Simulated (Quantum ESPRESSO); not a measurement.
Quick settings and what they miss: Zr2N (P1, 6 atoms in the cell)

Self-consistent single point.

```
Zr2N
1.0
    5.41300     0.00000     0.00000
    0.00000     5.41300     0.00000
    0.00000     0.00000     3.30779
Zr N
4 2
Direct
  0.29388   0.29859   0.99577
  0.70764   0.69719   0.99930
  0.20380   0.79320   0.49399
  0.78944   0.21075   0.50868
  0.00306   0.00318   0.00086
  0.50218   0.49708   0.50139
```

Computed with PBEsol, SSSP 1.1.2 efficiency (PBE) pseudopotentials (plane waves; Quantum ESPRESSO 7.5).

Base settings: ecutwfc = 45 Ry; ecutrho = 360 Ry; occupations = smearing; smearing = marzari-vanderbilt; degauss = 0.0147 Ry; input_dft = pbesol; potentials = {Zr: Zr_pbe_v1.uspp.F.UPF, N: N.pbe-n-radius_5.UPF}; K_POINTS = automatic 4 4 7 1 1 1; conv_thr = 1e-09 Ry.

Tight run (finer mesh or higher cutoff; not a proven limit): ecutwfc: 45 Ry → 63 Ry; ecutrho: 360 Ry → 504 Ry; conv_thr: 1e-09 Ry → 7.3e-11 Ry; K_POINTS: automatic 4 4 7 1 1 1 → automatic 6 6 10 1 1 1. It gave Fermi level (on the code's own zero) 14.94 eV; pressure -4.66 GPa; largest force (vector length) 1.149 eV/Å.

Quick runs, as changes from the base:
- A: the base itself
- B: ecutwfc: 45 Ry → 32 Ry; ecutrho: 360 Ry → 256 Ry; smearing: marzari-vanderbilt → fermi-dirac; degauss: 0.0147 Ry → 0.019992 Ry; input_dft: pbesol → default; conv_thr: 1e-09 Ry → 7.3e-06 Ry; pseudopotentials: {Zr: Zr_pbe_v1.uspp.F.UPF, N: N.pbe-n-radius_5.UPF} → {Zr: zr_lda_v1.uspp.F.UPF, N: n_lda_v1.2.uspp.F.UPF}; K_POINTS: automatic 4 4 7 1 1 1 → automatic 2 2 2 1 1 1 [LDA (PZ)]
- C: ecutwfc: 45 Ry → 24 Ry; ecutrho: 360 Ry → 192 Ry; smearing: marzari-vanderbilt → gaussian; degauss: 0.0147 Ry → 0.019992 Ry; input_dft: pbesol → default; conv_thr: 1e-09 Ry → 7.3e-06 Ry; pseudopotentials: {Zr: Zr_pbe_v1.uspp.F.UPF, N: N.pbe-n-radius_5.UPF} → {Zr: zr_lda_v1.uspp.F.UPF, N: n_lda_v1.2.uspp.F.UPF}; K_POINTS: automatic 4 4 7 1 1 1 → automatic 3 3 3 1 1 1 [LDA (PZ)]
- D: ecutwfc: 45 Ry → 22 Ry; ecutrho: 360 Ry → 176 Ry; smearing: marzari-vanderbilt → methfessel-paxton; K_POINTS: automatic 4 4 7 1 1 1 → automatic 2 2 2 1 1 1
- E: ecutwfc: 45 Ry → 31 Ry; ecutrho: 360 Ry → 248 Ry; K_POINTS: automatic 4 4 7 1 1 1 → automatic 4 4 4 1 1 1
- F: ecutwfc: 45 Ry → 27 Ry; ecutrho: 360 Ry → 216 Ry; conv_thr: 1e-09 Ry → 7.3e-05 Ry; K_POINTS: automatic 4 4 7 1 1 1 → automatic 1 1 1 1 1 1

Energies are extrapolated to zero smearing width, which holds to low order in the width alone (under cold and Methfessel-Paxton smearing the free energy itself is taken).

Dashes: energy of B, C, another energy zero; pressure of B, C, F, not trusted under this conv_thr with d or f elements; time of B, C, D, F, under 30 s.

† marks runs with another functional, U, potentials or spin treatment: their distance from the tight run is not a convergence error alone.

The count of work is k-points × plane waves × bands × iterations; it is no time. Core times come from one kind of shared machine and are given to one figure; runs under 30 s give none.

The starting cell comes from a database of computed structures (which also holds hypothetical and non-ambient phases and stackings), without a prior relaxation at this level. Its atoms were displaced at random from the sites of space group no. 136. In the base run, with a pressure of about -4 GPa the cell is away from its equilibrium volume at this level. In the base run, forces exceed 1 eV/Å.

```tsv
run	energy less tight (meV/atom)	pressure less tight (GPa)	largest miss in a force vector (eV/Å)	count of work / tight	core time / tight (rough)
A	3.2	0.18	0.048	0.17	0.2
B†	–	–	0.333	0.0049	–
C†	–	–	0.057	0.010	–
D	522.1	-11.58	0.510	0.0043	–
E	47.4	-2.39	0.168	0.051	0.07
F	44.0	–	8.570	0.00086	–
```

Among the runs at the tight run's level, the energy misses run from 3.2 to 522.1 meV/atom.
